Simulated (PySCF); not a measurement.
Gas-phase reaction: PbI2 + 2 IBr → PbI4 + Br2

Method: PySCF energies plus ideal-gas RRHO corrections (1 bar). † marks an energy on the PBE0/def2-TZVP geometry and frequencies; other levels use their own. All species are closed-shell singlets. I, Pb: scalar-relativistic def2 core potential, no spin-orbit coupling. Br: all electrons, no relativistic terms.

ωB97X-V/def2-TZVP† gives ΔH°(298 K) = -49 kJ.

Question: What do PBE0/def2-TZVP, PBE/def2-TZVP†, PBE0/def2-SVP† give?

Answer: PBE0/def2-TZVP: -41 kJ; PBE/def2-TZVP†: -34 kJ; PBE0/def2-SVP†: -46 kJ. For scale, ΔH°(298 K) is -49 kJ at this level, -50 kJ at ωB97M-V/def2-TZVP†, and runs from -79 to -6 kJ over the 15 levels computed.
